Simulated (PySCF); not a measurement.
Gas-phase reaction: SiF3 + 3 Cl ⇌ SiCl3F + 2 F

Method: PySCF energies plus ideal-gas RRHO corrections (1 bar). † marks an energy on the PBE0/def2-TZVP geometry and frequencies; other levels use their own. MP2 and CCSD(T) freeze the core. 6-31G* has spherical d functions here. Open shells (unrestricted): SiF3 (multiplicity 2), Cl (multiplicity 2, electronic degeneracy 6), F (multiplicity 2, electronic degeneracy 6); the rest are closed-shell singlets. Spin-orbit splitting is ignored; it lowers the true energy and changes the entropy of Cl, F. B3LYP is the form with VWN-RPA correlation. MP2 isn't extrapolated to the basis-set limit; its ΔH°(298 K) is -90.7 kJ in def2-SVP and -97.2 kJ in def2-TZVPP. CCSD(T) isn't extrapolated to the basis-set limit; its ΔH°(298 K) is -106.5 kJ in def2-SVP and -99.8 kJ in def2-TZVPP. The harmonic model lacks anharmonicity and excited electronic states, which grow with temperature; levels with a mode under 35 cm⁻¹ are left out.

ΔH° and ΔS° at 298 K: B3LYP/6-31G* -56 kJ, -135 J/K; B3LYP/def2-TZVP† -70 kJ, -135 J/K; CCSD(T)/def2-TZVPP† -100 kJ, -135 J/K; HF/6-31G* -74 kJ, -137 J/K; MP2/def2-SVP† -91 kJ, -135 J/K; PBE/def2-SVP -110 kJ, -135 J/K.

Task: With the heat capacities included, give log10 K (1 bar) at 500, 1200, 1400, 2000, 2500 K from B3LYP/6-31G*, B3LYP/def2-TZVP†, CCSD(T)/def2-TZVPP†, HF/6-31G*, MP2/def2-SVP†, PBE/def2-SVP.

Result: 
| T (K) | B3LYP/6-31G* | B3LYP/def2-TZVP† | CCSD(T)/def2-TZVPP† | HF/6-31G* | MP2/def2-SVP† | PBE/def2-SVP |
|---|---|---|---|---|---|---|
| 500 | -1.2 | 0.3 | 3.4 | 0.7 | 2.5 | 4.5 |
| 1200 | -4.4 | -3.8 | -2.5 | -3.7 | -2.9 | -2.1 |
| 1400 | -4.7 | -4.2 | -3.1 | -4.1 | -3.4 | -2.7 |
| 2000 | -5.3 | -4.9 | -4.1 | -4.9 | -4.4 | -3.9 |
| 2500 | -5.5 | -5.2 | -4.6 | -5.2 | -4.8 | -4.4 |
